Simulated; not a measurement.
Related cells compared by their work function (top / bottom face where they differ).

Cell A: a slab of TaN (rock salt, Fm-3m) cut along (100), 21 atoms, square cell of 4.42 Å (19.5 Å²), symmetry P4mm within 0.02 Å, 10.3 Å thick under 16 Å of vacuum, in-plane vectors held at the crystal's; planes from bottom to top: Ta2N2 × 5 | N; added, foreign or displaced atoms, above the top plane: N bound to 1 N at 1.44 Å; partly filled levels (a metallic host or states in the gap) with PBE; spin state with PBE: no moments, k-point mesh 7×7×1.
```yaml
crystal:
  lattice:
    - [4.41628, 0.00000, 0.00000]
    - [0.00000, 4.41628, 0.00000]
    - [0.00000, 0.00000, 25.93412]
  atoms:
    - { symbol: N, position: [0.00000, 0.50000, 0.29803] }
    - { symbol: Ta, position: [0.00000, 0.00000, 0.31382] }
    - { symbol: Ta, position: [0.50000, 0.50000, 0.31382] }
    - { symbol: N, position: [0.50000, 0.00000, 0.30030] }
    - { symbol: Ta, position: [0.00000, 0.50000, 0.38698] }
    - { symbol: N, position: [0.00000, 0.00000, 0.39610] }
    - { symbol: Ta, position: [0.50000, 0.00000, 0.39087] }
    - { symbol: N, position: [0.50000, 0.50000, 0.39610] }
    - { symbol: N, position: [0.00000, 0.50000, 0.47045] }
    - { symbol: Ta, position: [0.00000, 0.00000, 0.48281] }
    - { symbol: Ta, position: [0.50000, 0.50000, 0.48281] }
    - { symbol: N, position: [0.50000, 0.00000, 0.47865] }
    - { symbol: Ta, position: [0.00000, 0.50000, 0.55417] }
    - { symbol: N, position: [0.00000, 0.00000, 0.56941] }
    - { symbol: Ta, position: [0.50000, 0.00000, 0.57005] }
    - { symbol: N, position: [0.50000, 0.50000, 0.56941] }
    - { symbol: N, position: [0.00000, 0.50000, 0.63785] }
    - { symbol: Ta, position: [0.00000, 0.00000, 0.65111] }
    - { symbol: Ta, position: [0.50000, 0.50000, 0.65111] }
    - { symbol: N, position: [0.50000, 0.00000, 0.65943] }
    - { symbol: N, position: [0.00000, 0.50000, 0.69346] }
```

Cell B: a slab of TaN (rock salt, Fm-3m) cut along (100), 11 atoms, square cell of 3.12 Å (9.8 Å²), symmetry P4mm within 0.02 Å, 10.5 Å thick under 15 Å of vacuum, in-plane vectors held at the crystal's; planes from bottom to top: TaN × 3 | Ta | N × 2 | Ta | N; added, foreign or displaced atoms, above the top plane: N bound to 1 N at 1.47 Å; partly filled levels (a metallic host or states in the gap) with PBE; spin state with PBE: no moments, k-point mesh 10×10×1.
```yaml
crystal:
  lattice:
    - [3.12278, 0.00000, 0.00000]
    - [0.00000, 3.12278, 0.00000]
    - [0.00000, 0.00000, 25.93412]
  atoms:
    - { symbol: Ta, position: [0.00000, 0.00000, 0.31150] }
    - { symbol: N, position: [0.50000, 0.50000, 0.29594] }
    - { symbol: N, position: [0.00000, 0.00000, 0.39481] }
    - { symbol: Ta, position: [0.50000, 0.50000, 0.38635] }
    - { symbol: Ta, position: [0.00000, 0.00000, 0.48136] }
    - { symbol: N, position: [0.50000, 0.50000, 0.47087] }
    - { symbol: N, position: [0.00000, 0.00000, 0.57649] }
    - { symbol: Ta, position: [0.50000, 0.50000, 0.55712] }
    - { symbol: Ta, position: [0.00000, 0.00000, 0.66331] }
    - { symbol: N, position: [0.50000, 0.50000, 0.64242] }
    - { symbol: N, position: [0.50000, 0.50000, 0.69899] }
```

All numbers come from an electronic-structure code, plane waves with PAW, its PAW set soft_1, cutoff 420 eV, 500 eV for r2SCAN. The structures are at rest with PBE, within the held lattices; other levels are single points on them. Neutral cells; Fermi-Dirac smearing of at most 0.05 eV in the solids, energies taken to zero width. The lattices are those relaxed with PBE, so at other levels the solids can be strained, which adds to the spread. Larger cells are relaxed from a start prepared with the learned potential CHGNet till forces fall under 0.03 eV/Å, which some starts already meet. The structures are the rest points that the relaxations reached, not proven lowest. Spin-orbit coupling is left out. Values are for these cell sizes. A dispersion term ran beside these levels; it doesn't touch the electrons. Vacuum level less Fermi level; the slabs are metallic.

Task: Predict the work function (top / bottom face where they differ) (eV) of each cell with r2SCAN.

Result: 
| cell | r2SCAN |
|---|---|
| A | 3.92 / 2.94 |
| B | 4.15 / 3.07 |

With r2SCAN the top face's value of B exceeds that of A by 0.23 eV.

Task: Does the picture change with the functional?

Result: 
```
system          PBE
------  -----------
A       3.93 / 3.04
B       4.11 / 3.16
```

With PBE the top face's value of B exceeds that of A by 0.18 eV.
